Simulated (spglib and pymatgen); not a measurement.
Total pair distribution g(r) of the ideal crystal, all pairs weighted alike, broadened by a Gaussian of σ = 0.08 Å:

```
r (Å) | g(r)
      2.8 |  0.00
      2.9 | # 0.14
      3.0 | ########## 1.95
      3.1 | ############################## 5.82
      3.2 | ############################## 5.80
      3.3 | ############################ 5.49
      3.4 | ############ 2.27
      3.5 | # 0.22
      3.6 |  0.00
      3.7 |  0.00
      3.8 |  0.00
      3.9 |  0.00
      4.0 |  0.00
      4.1 |  0.00
      4.2 |  0.00
      4.3 |  0.03
      4.4 | ### 0.58
      4.5 | ############ 2.36
      4.6 | ########### 2.04
      4.7 | ## 0.39
      4.8 | # 0.17
      4.9 | ### 0.66
      5.0 | ### 0.58
      5.1 | # 0.11
      5.2 |  0.00
      5.3 |  0.00
      5.4 | # 0.10
      5.5 | ####### 1.32
      5.6 | ##################### 4.06
      5.7 | ################### 3.68
      5.8 | ########## 1.86
      5.9 | ############### 2.84
      6.0 | ############# 2.44
```

Task: To which candidate does the pair distribution belong?
A) HgI2, Cmc2₁ (No. 36), a = 4.9659 Å, b = 7.4534 Å, c = 13.9967 Å, α = β = γ = 90.00°
B) HgTe, P3₂21 (No. 154), a = b = 4.6629 Å, c = 10.4080 Å, α = β = 90.00°, γ = 120.00°
C) DyHg2, P6/mmm (No. 191), a = b = 4.8859 Å, c = 3.4470 Å, α = β = 90.00°, γ = 120.00°
D) DyHg3, P6₃/mmc (No. 194), a = b = 6.6029 Å, c = 4.9443 Å, α = β = 90.00°, γ = 120.00°

Result: D, DyHg3, P6₃/mmc (No. 194), a = b = 6.6029 Å, c = 4.9443 Å, α = β = 90.00°, γ = 120.00°

Other candidates: HgI2, DFT-relaxed, Materials Project mp-23173; HgTe, DFT-relaxed, Materials Project mp-1071269; DyHg2, DFT-relaxed, Materials Project mp-11367.

Structure: Materials Project mp-864994, relaxed with DFT. Worked out with spglib and pymatgen to 0.01 Å.
